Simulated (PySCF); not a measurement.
Gas-phase reaction: 2 C3H6 (cyclic) → C2H6 + C4H6 (butadiene)

Energies from PySCF, thermal terms from the rigid-rotor harmonic-oscillator model, ideal gas at 1 bar. Table values come from the NASA 1993 polynomials. † marks an energy on the PBE0/def2-TZVP geometry and frequencies; other levels use their own. MP2 and CCSD(T) freeze the core. 6-31G* has spherical d functions here. All species are closed-shell singlets. B3LYP is the form with VWN-RPA correlation. MP2 isn't extrapolated to the basis-set limit; its ΔH°(298 K) is -54.4 kJ in def2-SVP and -60.4 kJ in def2-TZVPP. CCSD(T) isn't extrapolated to the basis-set limit; its ΔH°(298 K) is -76.6 kJ in def2-SVP and -80.3 kJ in def2-TZVPP. The harmonic model lacks anharmonicity and excited electronic states, which grow with temperature; levels with a mode under 35 cm⁻¹ are left out. Internal rotation in C2H6, C4H6 (butadiene) is treated as a harmonic vibration of one conformer, which makes the entropy rough.

| level | ΔH°(298 K), kJ | minus table | ΔG°(800 K), kJ |
|---|---|---|---|
| table | -80.5 | - | -111.3 |
| B3LYP/6-31G* | -86.2 | -5.7 | -112.8 |
| B3LYP/def2-TZVP† | -96.2 | -15.7 | -123.2 |
| CCSD(T)/def2-TZVPP† | -80.3 | 0.2 | -107.3 |
| HF/def2-TZVP† | -98.2 | -17.7 | -125.2 |
| MP2/def2-SVP† | -54.4 | 26.1 | -81.4 |
| MP2/def2-TZVPP† | -60.4 | 20.1 | -87.4 |
| PBE/def2-SVP | -57.2 | 23.3 | -83.4 |
| PBE0/def2-QZVP† | -51.3 | 29.2 | -78.3 |
| PBE0/def2-SVP† | -41.7 | 38.8 | -68.7 |
| LDA/def2-TZVP† | -36.6 | 43.9 | -63.6 |
| ωB97X-V/def2-TZVP† | -48.5 | 32.0 | -75.5 |
